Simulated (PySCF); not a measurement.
CH6O3Si2, SMILES O=C[SiH2][SiH](O)O. Heavy atoms are numbered as in [O:1]=[CH:2][SiH2:3][SiH:4]([OH:5])[OH:6]. Hydrogens are named by the atom that carries them.

The structure is a stationary point at B3LYP-D3(BJ)/def2-SVP. This is a generated structure with no PubChem entry under its InChIKey; it may be hypothetical. One conformer was computed; it need not be the lowest.

All values below come from PBE/def2-TZVP (PySCF).

ESP charges are fitted to the potential on shells at 1.4 to 2.0 van der Waals radii. Atomic charges (e), one atom of each kind:

```tsv
atom	Löwdin	IAO	ESP fit	Mulliken
O1	0.12	-0.34	-0.42	-0.26
C2 (CH)	-0.39	0.03	0.43	0.07
Si3 (SiH2)	0.19	0.28	-0.12	0.02
Si4 (SiH)	-0.09	1.05	0.72	0.43
O5 (OH)	-0.10	-0.78	-0.66	-0.46
H on C2	0.11	0.11	0.00	0.09
H on Si3	-0.02	-0.08	0.00	-0.01
H on Si4	-0.04	-0.15	-0.12	-0.05
H on O5	0.17	0.36	0.43	0.32
```

Computed Mayer and Wiberg (Löwdin basis) orders of the bonds:
| bond | Mayer | Wiberg |
|---|---|---|
| O1–C2 | 1.97 | 2.76 |
| C2–Si3 | 0.92 | 1.11 |
| Si3–Si4 | 0.90 | 1.02 |
| Si4–O5 | 1.28 | 1.73 |
| Si4–O6 | 1.24 | 1.70 |
